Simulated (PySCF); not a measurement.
B3LYP has the VWN-RPA correlation part, as in Gaussian. Excitations are Tamm–Dancoff values on a coarser integration grid. The basis has no diffuse functions, so Rydberg states are missing or too high.

## CH₂O₂S, SMILES `O=C(O)S` (S–C–O–H torsion -180°, O–C–S–H torsion 180°) (charge 0, multiplicity 1)

The numbers are results of B3LYP-D3(BJ)/def2-TZVP (PySCF 2.14.0), not measurements.

```json
{
  "HOMO": "-7.86 eV",
  "dipole_moment": "0.489 e·Å",
  "LUMO": "-0.36 eV",
  "HOMO–LUMO gap": "7.50 eV",
  "S1 excitation (TDA)": "6.09 eV",
  "S1 oscillator strength": "0.000",
  "T1 excitation (TDA)": "5.53 eV",
  "S1–T1 gap (TDA)": "0.56 eV",
  "total_energy": "-588.0835 Ha",
  "cost": "around 50 core-seconds (rough)"
}
```

```xyz
6

O     -0.9732     1.1049     0.6251
C     -0.2213     0.3469     0.0838
O     -0.6019    -0.6456    -0.7498
S      1.5391     0.4165     0.3008
H     -1.5707    -0.6048    -0.8055
H      1.8279    -0.6181    -0.5054
```
Charge 0, spin multiplicity 1.
